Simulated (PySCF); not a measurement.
Gas-phase reaction: 2 H2SiNH → H3SiNH2 + Si + NH

Computed with PySCF and rigid-rotor harmonic-oscillator thermochemistry at 1 bar. † marks an energy on the PBE0/def2-TZVP geometry and frequencies; other levels use their own. CCSD(T) freezes the core. 6-31G* has spherical d functions here. Open shells (unrestricted): Si (multiplicity 3, electronic degeneracy 9), NH (multiplicity 3); the rest are closed-shell singlets. Spin-orbit splitting is ignored; it lowers the true energy and changes the entropy of Si. H2SiNH, H3SiNH2: computed as isolated molecules; such fragments, hydroxides, amides, oligomers or adducts are transient or little studied in the gas. CCSD(T) isn't extrapolated to the basis-set limit; its ΔH°(298 K) is 354.1 kJ in def2-SVP and 401.2 kJ in def2-TZVPP. The harmonic model lacks anharmonicity and excited electronic states, which grow with temperature; levels with a mode under 35 cm⁻¹ are left out. Internal rotation in H3SiNH2 is treated as a harmonic vibration of one conformer, which makes the entropy rough. Warning, large T1 diagnostic: H2SiNH (CCSD(T)/def2-SVP†).

ΔH° and ΔS° at 298 K: CCSD(T)/def2-SVP† 354 kJ, 123 J/K; HF/6-31G* 73 kJ, 124 J/K; PBE/def2-SVP 448 kJ, 120 J/K; PBE/def2-TZVP† 460 kJ, 123 J/K; PBE0/def2-SVP† 383 kJ, 123 J/K.

### Question
With the heat capacities included, give log10 K (1 bar) at 600, 800, 1200, 2000, 2500 K from CCSD(T)/def2-SVP†, HF/6-31G*, PBE/def2-SVP, PBE/def2-TZVP†, PBE0/def2-SVP†.

### Answer
```tsv
T (K)	CCSD(T)/def2-SVP†	HF/6-31G*	PBE/def2-SVP	PBE/def2-TZVP†	PBE0/def2-SVP†
600	-24.3	0.2	-32.7	-33.5	-26.8
800	-16.6	1.9	-22.9	-23.5	-18.5
1200	-8.8	3.5	-13.1	-13.4	-10.1
2000	-2.6	4.8	-5.2	-5.4	-3.4
2500	-0.8	5.2	-2.9	-3.0	-1.4
```
